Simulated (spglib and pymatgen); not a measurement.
Simulated powder pattern, Fe Kα, λ = 1.93735 Å (kinematic, ideal powder, no thermal factors, no anomalous dispersion; the 14 strongest lines at most, above 1 %, up to 2θ = 90°):

```csv
2θ (°),I/Imax (%)
38.35,100
38.98,98
39.68,92
39.99,87
40.92,45
44.62,72
44.90,94
47.37,24
50.75,63
63.44,24
64.50,25
65.80,23
81.18,24
81.77,24
```

**Question.** Pick the candidate that matches the pattern.
A) ZnS, P6₃mc (No. 186), a = b = 3.8089 Å, c = 12.4526 Å, α = β = 90.00°, γ = 120.00°
B) ZnS, P6₃mc (No. 186), a = b = 3.8058 Å, c = 6.2380 Å, α = β = 90.00°, γ = 120.00°
C) ZnS, P3m1 (No. 156), a = b = 3.8051 Å, c = 24.9159 Å, α = β = 90.00°, γ = 120.00°
D) BaZn2, C2/c (No. 15), a = 9.5040 Å, b = 7.5743 Å, c = 5.0744 Å, α = γ = 90.00°, β = 121.18°

**Answer.** D, BaZn2, C2/c (No. 15), a = 9.5040 Å, b = 7.5743 Å, c = 5.0744 Å, α = γ = 90.00°, β = 121.18°

Other candidates: ZnS, DFT-relaxed, Materials Project mp-556395; ZnS, DFT-relaxed, Materials Project mp-560588; ZnS, DFT-relaxed, Materials Project mp-10281.

The structure is the DFT-relaxed one (GGA, GGA+U or r2SCAN) of Materials Project entry mp-30435. By spglib and pymatgen, symprec 0.01 Å.
